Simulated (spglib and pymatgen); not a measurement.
Simulated powder pattern, Fe Kα, λ = 1.93735 Å (kinematic, ideal powder, no thermal factors, no anomalous dispersion; the 14 strongest lines at most, above 1 %, up to 2θ = 90°):

```json
[
 {"2θ (°)": "22.66", "I/Imax (%)": "23"},
 {"2θ (°)": "26.68", "I/Imax (%)": "41"},
 {"2θ (°)": "33.92", "I/Imax (%)": "100"},
 {"2θ (°)": "38.06", "I/Imax (%)": "20"},
 {"2θ (°)": "38.10", "I/Imax (%)": "26"},
 {"2θ (°)": "41.00", "I/Imax (%)": "40"},
 {"2θ (°)": "42.77", "I/Imax (%)": "47"},
 {"2θ (°)": "42.80", "I/Imax (%)": "40"},
 {"2θ (°)": "45.45", "I/Imax (%)": "52"},
 {"2θ (°)": "46.27", "I/Imax (%)": "19"},
 {"2θ (°)": "49.74", "I/Imax (%)": "29"},
 {"2θ (°)": "64.17", "I/Imax (%)": "20"},
 {"2θ (°)": "72.07", "I/Imax (%)": "42"},
 {"2θ (°)": "80.92", "I/Imax (%)": "21"}
]
```

Problem. To which candidate does the pattern belong?
(A) KV3Cd4O12, Cc (No. 9), a = 13.1755 Å, b = 13.7531 Å, c = 7.2057 Å, α = γ = 90.00°, β = 115.17°
(B) V4Cd3(PO4)6, P1 (No. 1), a = 6.5756 Å, b = 8.9043 Å, c = 8.9300 Å, α = 89.86°, β = 71.93°, γ = 72.29°
(C) RbV3Cd4O12, Cc (No. 9), a = 13.2977 Å, b = 13.7617 Å, c = 7.1967 Å, α = γ = 90.00°, β = 115.03°
(D) VCdCoO5, Pnma (No. 62), a = 8.0080 Å, b = 5.9409 Å, c = 8.8415 Å, α = β = γ = 90.00°

Solution. D, VCdCoO5, Pnma (No. 62), a = 8.0080 Å, b = 5.9409 Å, c = 8.8415 Å, α = β = γ = 90.00°

Other candidates: RbV3Cd4O12, DFT-relaxed, Materials Project mp-1219122; KV3Cd4O12, DFT-relaxed, Materials Project mp-560167; V4Cd3(PO4)6, DFT-relaxed, Materials Project mp-1216514.

The structure is the DFT-relaxed one (GGA, GGA+U or r2SCAN) of Materials Project entry mp-1194927. Worked out with spglib and pymatgen to 0.01 Å.
